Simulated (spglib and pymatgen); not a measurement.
## La(NiAs)2 in I4/mmm

Space group I4/mmm (No. 139); a = b = 4.111 Å, c = 10.036 Å, α = β = γ = 90.00°

| atom | site | symmetry | x | y | z |
|---|---|---|---|---|---|
| La | 2a | 4/mmm | 0.0000 | 0.0000 | 0.0000 |
| Ni | 4d | -4m2 | 0.0000 | 0.5000 | 0.2500 |
| As | 4e | 4mm | 0.0000 | 0.0000 | 0.3618 |

Q: Describe the stacking of atomic layers parallel to (101) and the surface mesh of an ideal cut.

A: Surface mesh 4.111 Å × 5.799 Å, angle 110.8°, area 22.29 Å². The stacking repeats (up to a lateral shift) every 3.804 Å. Layers (atoms within 0.1 Å grouped), per mesh:

```csv
layer,height (Å),atoms,gap to next (Å)
1,0.00,As,0.43
2,0.43,Ni,0.95
3,1.38,La,0.95
4,2.33,Ni,0.43
5,2.75,As,1.05
```

Coordinates from mp-5982 of the Materials Project (computed, not measured). Worked out with spglib and pymatgen to 0.01 Å.
